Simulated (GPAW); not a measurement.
# CaMg2Te3 (ordered alloy, started on the rocksalt lattice) (P-3m1): G0W0 with GPAW, start to end, part 2 of 2

Wanted: ground state, empty states, screening and self-energy for CaMg2Te3 (ordered alloy, started on the rocksalt lattice) (P-3m1).

GPAW 26.7.0; PBE and many-body steps on it, plane waves. Known limits of the many-body steps: not at the basis limit; no spin-orbit coupling; coarse k mesh.

So far. Step 3 (Ground state): The gap is indirect, with the least direct gap 0.68 eV higher. Step 4 (Bands along the symmetry lines): The gap is 1.057 eV, as in the run before at this level.

The structure was built from a prototype and need not be the compound's stable phase.

## (5) Empty states on the mesh, 3×3×1 mesh, 399 bands

Level of this step: DFT, PBE, plane waves, PAW (GPAW).

The sums over transitions need many empty states on a uniform mesh; this step solves for them.

The input, run.py:

```python
import json
import numpy as np
from gpaw.mpi import world
from gpaw import GPAW

calc = GPAW('gs.gpw').fixed_density(kpts={'size': (3, 3, 1), 'gamma': True},
    parallel={'domain': 1, 'band': 1},
    txt='nscf.txt')
calc.diagonalize_full_hamiltonian(nbands=399)
calc.write('full.gpw', mode='all')
res = {}
kpts = calc.get_ibz_k_points()
res['kpts'] = kpts
res['eigenvalues'] = [calc.get_eigenvalues(kpt=k) for k in range(len(kpts))]
res['n_electrons'] = calc.get_number_of_electrons()

if world.rank == 0:
    with open('result.json', 'w') as f:
        json.dump(res, f, default=lambda x: x.tolist())
```

Command:

```sh
mpirun -n 3 gpaw python run.py
```

Numbers of over 12 decimals in the logs are rounded to 6 here.

What it wrote:

```text
Diagonalizing LCAO Hamiltonian
Converting LCAO to pw mode
convergence criteria:
- Maximum integral of absolute [eigenst]ate change: 4e-08 eV^2 / valence electron
maximum number of iterations: 100

SCF iterations
|iter     |     time |      energy | eigst |  dens |
|iter:   1|  |             | +0.75 |       |
|iter:   2|  |             | +0.07 |       |
|iter:   3|  |             | -0.06 |       |
[...]
|iter:  39|  |             | -6.80 |       |
|iter:  40|  |             | -7.37 |       |
|iter:  41|  |             | -7.78c|       |
SCF steps: 41
  __  _  _
 | _ |_)|_||  |
 |__||  | ||/\| - 26.7.0

Input parameters:
  mode=PW(ecut=450.000000),
  convergence={'density': 1e-06, 'bands': -3},
  gpts=array([24, 24, 54]),
  kpts=MonkhorstPack(size=(3, 3, 1), gamma=True),
  maxiter=100,
  nbands=33,
  occupations=Occupations(name='fermi-dirac', width=0.001, fixmagmom=False),
  parallel={'domain': 1, 'band': 1},
  xc=XC(name='PBE')
Matrix size: 3715x3715
# Writing to full.gpw (mode='all')
  [... matrices ...]

timing:  # [seconds]
  Total: 46.427  # ━━━━━━━━━━━━━━━━━━━━━━━━━━━━━━━━━━━━━━━━━━━━━━━━━━━━━━━━━━
```

Wall time 59 s (3 MPI ranks of Arm Neoverse V1, shared host); peak memory 3.2 GiB; 3 min of CPU time.

Numbers from this step:

```
gap                                                           : 1.730 eV
k of the valence top                                          : 0, 0, 0
k of the conduction bottom                                    : 0.3333, 0, 0
least direct gap                                              : 2.076 eV
k points computed                                             : 3
lowest point of the top converged band, above the valence top : 86.7639 eV
```

On this mesh the gap is 1.730 eV. The earlier step found 1.057 eV, so this mesh misses an edge.

## (6) Screening and self-energy, 3×3×1 mesh, 181 bands, screening to 60 eV

Now the one-shot GW correction: screening in the RPA, then the self-energy of the levels asked for.

This step: G0W0 on PBE, plane waves, PAW.

The input, run.py:

```python
import json
import numpy as np
from gpaw.mpi import world
from gpaw.response.g0w0 import G0W0

gw = G0W0('full.gpw',
    filename='gw',
    kpts=[0, 1],
    bands=(22, 26),
    ecut=60,
    nbands=181,
    integrate_gamma='WS',
    ppa=True)
gw.calculate()
res = {mode: {k: v for k, v in r.items() if k != 'sigma_eskwn'}
       for mode, r in gw.all_results.items()}

if world.rank == 0:
    with open('result.json', 'w') as f:
        json.dump(res, f, default=lambda x: x.tolist())
```

Command:

```sh
mpirun -n 4 gpaw python run.py
```

What it wrote:

```text
Using integrator: PointIntegrator
FrequencyGridDescriptor(from 0.000+0.000j to 0.000+27.211j eV, 2 points)
Nonperiodic BCs:  [False False False]
Using integrator: PointIntegrator
FrequencyGridDescriptor(from 0.000+0.000j to 0.000+27.211j eV, 2 points)
Nonperiodic BCs:  [False False False]
  ___  _ _ _
 |   || | | |
 | | || | | |
 |__ ||_____|
 |___|

BZ k-points: Symmetries present (total): 12

  [... matrices ...]
9 k-points: 3 x 3 x 1 Monkhorst-Pack grid
3 k-points in the irreducible part of the Brillouin zone
       k-points in crystal coordinates                weights
   0:     0.00000000    0.00000000    0.00000000          1/9
   1:     0.33333333    0.00000000    0.00000000          6/9
   2:     0.33333333    0.33333333    0.00000000          2/9

Distributing spins, k-points and bands (1 x 2 x 4) over 4 processes
Number of blocks: 1

Quasi particle states:
k-points (IBZ indices): [0, 1]
Band range: (22, 26)
  [... matrices ...]
Computational parameters:
Plane wave cut-off: 60 eV
Number of bands: 181
Coulomb cutoff: None
Broadening: 0.1 eV

fxc modes: GW
Kernel: RPA
Using Godby-Needs plasmon-pole approximation:
  Fitting energy: i*E0, E0 = 1.000 Hartree
Summing all q:

Calculating screened Coulomb potential
No Coulomb truncation
FrequencyGridDescriptor(from 0.000+0.000j to 0.000+27.211j eV, 2 points)
Removing empty qpoint cache files...

Calculating chi0 body with:
    Ground state adapter containing:
    Number of spins: 1
    Number of kpoints: 9
    Number of irreducible kpoints: 3
    Number of completely occupied states: 24
    Number of partially occupied states: 24
    Occupied states memory: 11.390625 M / cpu

    Linear response parametrization:
    q_c: [0.0, 0.0, 0.0]
    Number of frequency points: 2
    Planewave cutoff: 60.0
    Number of bands: 181
    Number of planewaves: 187
    Broadening (eta): 1e-06
    comm.size: 4
    kncomm.size: 4
    blockcomm.size: 1

    Memory estimate of potentially large arrays:
        chi0_wGG: 1.067169 M / cpu
Integrating chi0 body.

Symmetries of q_c:
    Direct symmetries (Uq -> q): 12
    Indirect symmetries (TUq -> q): 0
In total 12 allowed symmetries.

  [... matrices ...]
3 groups of equivalent kpoints. 66.666667% reduction.

Integral kind: response function
Integrating chi0 head and wings.

Symmetries of q_c:
    Direct symmetries (Uq -> q): 12
    Indirect symmetries (TUq -> q): 0
In total 12 allowed symmetries.

  [... matrices ...]
3 groups of equivalent kpoints. 66.666667% reduction.

Integral kind: response function wings

Calculating chi0 body with:
    Ground state adapter containing:
    Number of spins: 1
    Number of kpoints: 9
    Number of irreducible kpoints: 3
    Number of completely occupied states: 24
    Number of partially occupied states: 24
    Occupied states memory: 11.390625 M / cpu

[... the further q-points ...]

Results:
f:      Occupation numbers
eps:     KS-eigenvalues [eV]
vxc:     KS vxc [eV]
exx:     Exact exchange [eV]
sigma:   Self-energies [eV]
dsigma:  Self-energy derivatives
Z:       Renormalization factors
qp:      QP-energies [eV]

k-point 0 (0): (0.000, 0.000, 0.000)                GW
band       f     eps     vxc     exx   sigma  dsigma       Z      qp
                                                                   GW
  22   1.000   4.528 -13.787 -15.851   1.644  -0.268   0.789   4.197
  23   1.000   4.637 -13.897 -15.795   1.540  -0.267   0.789   4.354
  24   0.000   6.714 -11.900  -7.417  -3.703  -0.249   0.801   7.338
  25   0.000   7.506 -11.405  -6.483  -3.983  -0.253   0.798   8.254

k-point 1 (1): (0.333, 0.000, 0.000)                GW
band       f     eps     vxc     exx   sigma  dsigma       Z      qp
                                                                   GW
  22   1.000   3.841 -12.982 -15.011   1.592  -0.274   0.785   3.497
  23   1.000   4.071 -13.264 -15.462   1.708  -0.273   0.786   3.686
  24   0.000   6.368 -10.298  -6.410  -3.474  -0.254   0.797   6.698
  25   0.000   6.973 -11.183  -6.019  -4.081  -0.262   0.793   7.832
```

The job ended after 23 s (4 MPI ranks; peak memory 1.5 GiB).

Numbers from this step:

```
G0W0 gap on the points computed              : 2.344 eV
least direct G0W0 gap on the computed points : 2.984 eV
Z at the valence top                         : 0.7893
Z at the conduction bottom                   : 0.7974
starting gap on the mesh                     : 1.730 eV
k of the valence top                         : 0, 0, 0
k of the conduction bottom                   : 0.3333, 0, 0
```

The gap on the mesh goes from 1.73 eV to 2.34 eV, a correction of +0.61 eV. The start differs from the 1.06 eV found before because the two sample other k points.

Limits: finite bands, cutoff and mesh; no spin-orbit coupling; coarse k mesh. v1 is the top filled band, c1 the lowest empty one. Levels before and after the correction, in eV, zero at the valence-band top of each column:

```tsv
	conduction bottom	valence top
Kohn-Sham	1.73	0.00
G0W0	2.34	0.00
```

```tsv
	level	energy (eV)
Kohn-Sham	Γ v2	-0.109
Kohn-Sham	Γ v1	0.000
Kohn-Sham	Γ c1	2.076
Kohn-Sham	Γ c2	2.868
Kohn-Sham	(0.333 0 0) v2	-0.797
Kohn-Sham	(0.333 0 0) v1	-0.566
Kohn-Sham	(0.333 0 0) c1	1.730
Kohn-Sham	(0.333 0 0) c2	2.336
G0W0	Γ v2	-0.157
G0W0	Γ v1	0.000
G0W0	Γ c1	2.984
G0W0	Γ c2	3.901
G0W0	(0.333 0 0) v2	-0.856
G0W0	(0.333 0 0) v1	-0.668
G0W0	(0.333 0 0) c1	2.344
G0W0	(0.333 0 0) c2	3.478
```

## (7) Where the time went

Times are wall times on the hardware named with each run, good to a factor of about two.

```tsv
step	time	share	memory (GiB)
relaxation	1.9 min	28 %	1.1
ground state	32 s	8 %	0.83
bands along the symmetry lines	3 min	44 %	1.1
empty states on the mesh	59 s	15 %	3.2
screening and self-energy	23 s	6 %	1.5
```

## (8) What came out

```yaml
pbe_gap: 1.06 eV, indirect
g0w0_gap_on_the_mesh: 2.34 eV
g0w0_gap_over_the_zone_rigid_shift: 1.67 eV
gw_settings: 3×3×1 mesh, 181 bands, screening to 60 eV, Godby-Needs plasmon pole
known_limits: not at the basis limit; no spin-orbit coupling; coarse k mesh
```

What this shows: G0W0 moves the gap on the mesh from 1.73 eV to 2.34 eV (+0.61 eV), with Z of 0.79 and 0.80 at the edges. The mesh misses the band edges by 0.67 eV in all; a rigid shift gives 1.67 eV for the zone. Only 2 of the mesh's irreducible points were corrected, so a valley elsewhere could overtake. The dearest step here is «bands along the symmetry lines». Bands and cutoff are finite, so the gap is not at the basis limit. The miss can reach some tenths of an eV and take either sign; the mesh is an error of its own. These stock PAW sets were not made for GW; the filled d or f shell of Te lies in the frozen core, which bears on start and correction. In the G0W0 run levels were corrected at 2 k points alone, so a gap called «on the mesh» is the least over those, and an edge elsewhere would be missed. A denser mesh or path gives a starting gap of 1.06 eV: the GW mesh misses a band edge, so its gaps are not the fundamental one. The 3×3×1 mesh is coarse for this cell, which bears on the long-range parts of exchange and screening. The many-body steps are scalar-relativistic: spin-orbit coupling is not in them.

[Paths, hosts, dates, memory and timing lines, banners, echoed tables and standing remarks are left out of the program output.]

[Logs are printed without paths, hosts, clocks, repeated set-up lines and the standing remarks that a program may print on its own settings, such as how far it seeks lower states.]

[Runs of the session that timed out or met a known fault of the program may be left out.]

[Hosts, paths, dates, database ids (printed as entryN), source tags and the programs' standing remarks are cut or masked in the printed files.]
